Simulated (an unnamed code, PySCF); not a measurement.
Gas-phase reaction in SMILES: CC(=O)O -> C[C]=O + [OH] (HO) (the C-O bond at the site shown breaks; other sites are not compared here)
Structures are relaxed separately at B3LYP-D3(BJ)/def2-TZVP in the unnamed code, one conformer each, not searched for the lowest.

Quantity: bond dissociation energy (enthalpy at 298 K, with B3LYP-D3(BJ) rigid-rotor harmonic-oscillator terms from PySCF), in kcal/mol. Correlated levels leave the core frozen unless marked. Open shells are spin-unrestricted. No spin-orbit coupling. No relativistic terms. CBS marks a two-point X^-3 extrapolation of the correlation energy; Hartree-Fock from the larger set. [CCSD(T)-MP2]/basis is that difference in the basis named.

From measured enthalpies of formation at 298 K: 110.5 kcal/mol (CC(=O)O -103.4, G2/97 table; C[C]=O -2.3, ATcT 1.112; [OH] (HO) 9.4, G2/97 table). It holds spin-orbit effects, and any other conformers, which the calculations lack, and core correlation, which the frozen-core levels lack. This is an older compilation, not checked against later work.

```tsv
level	program	bond dissociation energy (kcal/mol)	error against measurement
B3LYP-D3(BJ)/def2-TZVPD	unnamed code + dftd3	104.4	-6.1
B3LYP/def2-TZVPD	unnamed code	102.9	-7.6
PBE0-D4/def2-TZVP	unnamed code + dftd4	109.0	-1.5
PBE0/def2-TZVP	unnamed code	108.2	-2.3
BHLYP-D4/def2-TZVPD	unnamed code + dftd4	100.6	-9.9
wB97M-V/def2-TZVPD	unnamed code	109.4	-1.1
MP2/cc-pwCVTZ	unnamed code	115.4	4.9
CCSD(T)/6-31G	unnamed code	90.9	-19.6
CCSD(T)/cc-pVTZ	unnamed code	107.6	-2.9
RI-MP2/CBS(cc-pVTZ,cc-pVQZ)+[CCSD(T)-MP2]/cc-pVTZ	unnamed code	110.2	-0.3
```
